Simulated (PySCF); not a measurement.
C4H7FO, SMILES O[C@H]1C[C@@H](F)C1. Atoms are numbered in the order given.

```xyz
13

O     -1.9356    -0.7340     0.7744
C     -0.8701    -0.6846    -0.1207
C      0.5100    -0.7801     0.5374
C      0.9996     0.2594    -0.4702
F      1.8473     1.2213     0.0025
C     -0.4496     0.6789    -0.7151
H     -2.7562    -0.6787     0.2741
H     -0.9766    -1.4432    -0.9204
H      1.0129    -1.7550     0.6017
H      0.4564    -0.3206     1.5359
H      1.4672    -0.1956    -1.3597
H     -0.7194     1.4755    -0.0053
H     -0.7648     0.9565    -1.7315
```

Geometry: PBE0-D3(BJ)/def2-SVP. The structure was generated by enumeration; whether it is a known compound was not checked. One conformer was computed; it need not be the lowest.

Method: HF/def2-TZVP run with PySCF.

ESP charges are fitted to the potential on shells at 1.4 to 2.0 van der Waals radii. Atomic charges (e):

| atom | ESP fit | meta-Löwdin |
|---|---|---|
| O1 | -0.69 | -0.57 |
| C2 | 0.47 | 0.18 |
| C3 | [?] | -0.20 |
| C4 | [?] | 0.27 |
| F5 | -0.33 | -0.37 |
| C6 | [?] | -0.21 |
| H7 | 0.42 | 0.34 |
| H8 | [?] | 0.07 |
| H9 | [?] | 0.09 |
| H10 | [?] | 0.11 |
| H11 | 0.02 | 0.08 |
| H12 | [?] | 0.11 |
| H13 | [?] | 0.09 |

Task: What belongs in the gaps? (Estimate from the structure and the level; the computed values follow.)

Result: 
- C3, ESP fit: -0.47
- C4, ESP fit: 0.46
- C6, ESP fit: -0.47
- H8, ESP fit: -0.01
- H9, ESP fit: 0.12
- H10, ESP fit: 0.20
- H12, ESP fit: 0.17
- H13, ESP fit: 0.11

Computed Mayer and Wiberg (Löwdin basis) orders of the bonds:
| bond | Mayer | Wiberg |
|---|---|---|
| O1–C2 | 1.04 | 1.58 |
| C2–C3 | 0.96 | 1.13 |
| C3–C4 | 0.98 | 1.15 |
| C4–F5 | 0.91 | 1.62 |
| C2–C6 | 0.98 | 1.12 |
| C4–C6 | 0.98 | 1.15 |
| O1–H7 | 0.89 | 1.02 |
| C2–H8 | 1.01 | 0.84 |
| C3–H9 | 0.98 | 0.88 |
| C3–H10 | 0.95 | 0.84 |
| C4–H11 | 1.02 | 0.85 |
| C6–H12 | 0.95 | 0.85 |
| C6–H13 | 0.98 | 0.89 |
